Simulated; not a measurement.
**k-point convergence of GW for GeH (chair-type functionalised monolayer)**

Aim: the G0W0 gap of GeH (chair-type functionalised monolayer) on a series of meshes, at fixed bands and cutoff.

Method: G0W0 on LDA, plane waves, PAW; PAW set soft_1.

Most raw output is cut from this account.

**1. Starting point**

The cell holds 4 atoms: 2 Ge and 2 H. Cell: a = 3.966 Å, b = 3.966 Å, c = 30.800 Å, α = 90.0°, β = 90.0°, γ = 120.0°. It derives from Ge1H1. Vacuum lies along c.

As a file:

```cif
data_structure
_symmetry_space_group_name_H-M 'P 1'
_symmetry_Int_Tables_number 1
_cell_length_a 3.9656
_cell_length_b 3.9656
_cell_length_c 30.8000
_cell_angle_alpha 90.000
_cell_angle_beta 90.000
_cell_angle_gamma 120.000
_cell_volume 419.47
loop_
_atom_site_label
_atom_site_type_symbol
_atom_site_fract_x
_atom_site_fract_y
_atom_site_fract_z
_atom_site_occupancy
Ge1 Ge 0.33333 0.66667 0.51186 1
Ge2 Ge 0.66667 0.33333 0.48814 1
H3 H 0.33333 0.66667 0.56188 1
H4 H 0.66667 0.33333 0.43812 1
```

The structure was relaxed with LDA. The runs that relaxed it are not among those shown. The Coulomb interaction is cut off across the vacuum.

**2. The 3×3×1 mesh**

Now the one-shot GW correction: screening in the RPA, then the self-energy of the levels asked for. This step takes PAW set soft_1 files.

File input.yaml:

```yaml
crystal:
  lattice:
    - [3.9656224036, 0.0, 0.0]
    - [-1.9828112018, 3.4343297434, 0.0]
    - [0.0, 0.0, 30.8]
  atoms:
    - { symbol: Ge, position: [0.3333333333, 0.6666666667, 0.5118603261] }
    - { symbol: Ge, position: [0.6666666667, 0.3333333333, 0.4881396739] }
    - { symbol: H, position: [0.3333333333, 0.6666666667, 0.5618823602] }
    - { symbol: H, position: [0.6666666667, 0.3333333333, 0.4381176398] }
  periodic: [true, true, false]
kpoints:
  mp_grid: { grid: [3, 3, 1] }
hamiltonian:
  xc: lda
  pseudopotentials: { kind: paw, paw: { folder: soft_1 }, xc_functional: pbe }
scf:
  occupations: { method: fixed }
gw:
  n_empty_bands: 510
  ecut_chi: 66.0
  qp_bands: [v2, c2]
  qp_kpoints: band_edges
  screening: { model: contour_deformation }
```

On the command line:

```sh
$ dft run input.yaml --threads 2 --pin off --max-ram 73728MiB --backend cuda --events-out ev --progress --plain --runs-dir out --devices 1 --max-vram 13GiB
```

It took 9.6 s on 1 × NVIDIA H100 80GB HBM3 (shared by 6 runs) with 2 threads of AMD EPYC 7R13 (Zen 3), shared host; peak memory 1.6 GiB; 8 s of CPU time.

Numbers from this step:

```yaml
bands_summed: 525
plane_waves_in_the_screening_matrix: 539
q_points_in_the_mesh: 9
g0w0_gap_on_the_mesh: 2.032 eV
k_of_the_valence_top: 0, 0, 0
k_of_the_conduction_bottom: 0, 0, 0
starting_gap_on_the_mesh: 1.206 eV
z_at_the_valence_top: 0.6890
z_at_the_conduction_bottom: 0.6948
least_direct_g0w0_gap_on_the_computed_points: 2.032 eV
```

The gap on the mesh goes from 1.21 eV to 2.03 eV, a correction of +0.83 eV. Between the two edge states, bare exchange in place of the xc potential would open the gap by 6.59 eV, and correlation takes back 5.77 eV.

**3. The 6×6×1 mesh**

A second mesh at equal bands and cutoff isolates the sampling error.

Changes to input.yaml since step 2:

```diff
@@ -12,3 +12,3 @@
 kpoints:
-  mp_grid: { grid: [3, 3, 1] }
+  mp_grid: { grid: [6, 6, 1] }
 hamiltonian:
```

It took 21 s on 1 × NVIDIA H100 80GB HBM3 (shared by 6 runs) with 2 threads; peak memory 2.1 GiB; 28 s of CPU time.

This step gave:

```
bands summed                                 : 525
plane waves in the screening matrix          : 539
q-points in the mesh                         : 36
G0W0 gap on the mesh                         : 2.370 eV
k of the valence top                         : 0, 0, 0
k of the conduction bottom                   : 0, 0, 0
starting gap on the mesh                     : 1.245 eV
Z at the valence top                         : 0.7046
Z at the conduction bottom                   : 0.7142
least direct G0W0 gap on the computed points : 2.370 eV
```

Against the run with 3×3×1 mesh, 510 empty bands, screening to 66 eV, PAW set soft_1 files, the gap moves by +0.34 eV, while the start moved by +0.04 eV.

**4. The 9×9×1 mesh**

Changes to input.yaml since step 3:

```diff
@@ -12,3 +12,3 @@
 kpoints:
-  mp_grid: { grid: [6, 6, 1] }
+  mp_grid: { grid: [9, 9, 1] }
 hamiltonian:
```

Run time: 39 s. Hardware: 1 × NVIDIA H100 80GB HBM3 (shared by 6 runs) with 2 threads; peak memory 2.6 GiB; 58 s of CPU time.

This step gave:

```
bands summed                                 : 525
plane waves in the screening matrix          : 539
G0W0 gap on the mesh                         : 2.534 eV
k of the valence top                         : 0, 0, 0
k of the conduction bottom                   : 0, 0, 0
starting gap on the mesh                     : 1.250 eV
least direct G0W0 gap on the computed points : 2.534 eV
```

Against the run with 6×6×1 mesh, 510 empty bands, screening to 66 eV, PAW set soft_1 files, the gap moves by +0.16 eV.

**5. The meshes together**

Times are wall times on 1 × NVIDIA H100 80GB HBM3 (shared by 6 runs) with 2 threads of AMD EPYC 7R13 (Zen 3), shared host, good to a factor of about two.

```tsv
mesh	points	irreducible	start (eV)	G0W0 (eV)	shift (eV)	mean of 1 + 4πα/V (set by the cell height)	time
3×3×1	9	3	1.206	2.032	+0.826	7.35	9.6 s
6×6×1	36	7	1.245	2.370	+1.125	3.15	21 s
9×9×1	81	12	1.250	2.534	+1.284	2.39	39 s
```

**6. What came out**

* 3×3×1: 2.032 eV (shift +0.826)
* 6×6×1: 2.370 eV (shift +1.125)
* 9×9×1: 2.534 eV (shift +1.284)
* settings: LDA start, 510 empty bands, 66 eV

What this shows: The shift is +0.83 eV on 3×3×1 and +1.28 eV on 9×9×1; the last step moves it by +0.159 eV. The mean of 1 + 4πα/V (set by the cell height) ranges from 2.39 to 7.35 and ends at 2.39; the coarsest mesh overstates it. From 9 to 81 points the time grows 4.1-fold. Bands and cutoff are modest here, so the values stand off the basis limit. The mesh in the plane is coarse for a sheet; gap and any exciton binding can still move on denser ones. The many-body steps are scalar-relativistic: spin-orbit coupling is not in them. The program marks a band-edge row as in doubt, so the gap is less sure than its digits.

[Paths, hosts, dates, memory and timing lines, banners, echoed tables and standing remarks are left out of the program output.]

[Logs are printed without paths, hosts, clocks, repeated set-up lines and the standing remarks that a program may print on its own settings, such as how far it seeks lower states.]

[Runs of the session that timed out or met a known fault of the program may be left out.]

[Cells called generated may have been cut or substituted from an entry of the Crystallography Open Database or the Materials Project.]

[Hosts, paths, dates, database ids (printed as entryN), source tags and the programs' standing remarks are cut or masked in the printed files.]
